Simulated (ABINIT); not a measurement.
## Convergence study of the plane-wave cutoff for GaN (P3m1, 4 atoms in the cell)

```
CELL_PARAMETERS angstrom
      1.59021    -2.75433     0.00000
      1.59021     2.75433     0.00000
      0.00000     0.00000     5.17443
ATOMIC_POSITIONS crystal
  Ga 0.66667 0.33333 0.50966
  Ga 0.33333 0.66667 0.00000
  N  0.66667 0.33333 0.87700
  N  0.33333 0.66667 0.37700
```

Level of theory: PBEsol, norm-conserving pseudopotentials (PseudoDojo nc-sr-04 PBEsol standard) (plane waves; ABINIT).

Base settings: pseudos = [Ga.upf, N.upf]; ecut = 84 Ry; occopt = 3; tsmear = 0.00073499 Ha; ngkpt = 3 3 2; nshiftk = 1; shiftk = 0 0 0; potentials = PseudoDojo nc-sr-04 PBEsol standard; nband = 24; kptopt = 1.

The second cell is the first with its lattice scaled by 0.98.

The mesh stays at the base's, so the ladder's end is converged at best in this setting alone.

Only quantities that move along the ladder and can be compared are tabulated; the gap is left out on so coarse a mesh.

The count of work is k-points × plane waves × bands × iterations; it is no time. Core times come from one kind of shared machine, to one figure; runs under 30 s give none.

The starting cell has typed, rounded lattice constants, without a prior relaxation at this level. Its lattice was rescaled by up to half a per cent. One atom was moved a little off its site on purpose. In the base run, forces exceed 1 eV/Å.

```tsv
ecut	free energy less the last step's (meV/atom)	energy of the compressed cell less the first (meV/atom)	pressure (GPa)	largest difference of a force vector from the last step's (eV/Å)	count of work / last	core time / last (rough)
30 Ry	61666.05	149.49	-1873.30	0.683	0.050	–
34 Ry	39488.77	-452.81	-1522.53	0.392	0.061	–
38 Ry	23292.73	-92.67	-1142.69	0.088	0.062	–
42 Ry	13055.34	-6.34	-800.77	0.159	0.077	–
46 Ry	6638.39	280.48	-505.60	0.181	0.089	–
50 Ry	3227.93	-6.70	-297.05	0.046	0.10	–
58 Ry	566.05	24.76	-73.61	0.020	0.12	–
68 Ry	34.49	31.63	-5.69	0.002	0.17	–
76 Ry	3.35	31.16	0.63	0.001	0.20	0.2
84 Ry	1.66	31.24	1.15	0.000	0.25	0.2
92 Ry	1.56	31.24	1.15	0.000	0.25	0.2
100 Ry	1.43	31.23	1.14	0.001	0.33	0.2
114 Ry	0.96	31.16	1.10	0.000	0.40	0.2
126 Ry	0.53	31.09	1.09	0.000	0.49	0.2
148 Ry	0.15	31.05	1.11	0.000	0.63	0.4
168 Ry	0.10	31.05	1.12	0.000	0.81	0.4
202 Ry	0.00	31.05	1.11	0.000	1.0	1
```

Coarsest ecut that holds the free energy within 2 meV/atom of the last step, with all finer ones: 84 Ry, at 0.25 of the last step's count of work and about 0.2 of the last step's time; the step before is off by 3.3 meV/atom.

Coarsest ecut that holds the forces within 0.01 eV/Å of the last step, with all finer ones: 68 Ry, at 0.17 of the last step's count of work; the step before is off by 0.020 eV/Å.

Coarsest ecut that holds the pressure within 0.1 GPa of the last step, with all finer ones: 84 Ry, at 0.25 of the last step's count of work and about 0.2 of the last step's time; the step before is off by 0.48 GPa.

The energy difference between the two cells stays within 1 meV/atom of the last step's from 68 Ry on, the total only from 114 Ry on: much of the error is common to both cells and cancels.

At the lowest cutoff the pressure lies 1870 GPa under the last step's, the usual sign of Pulay stress in an incomplete plane-wave basis.
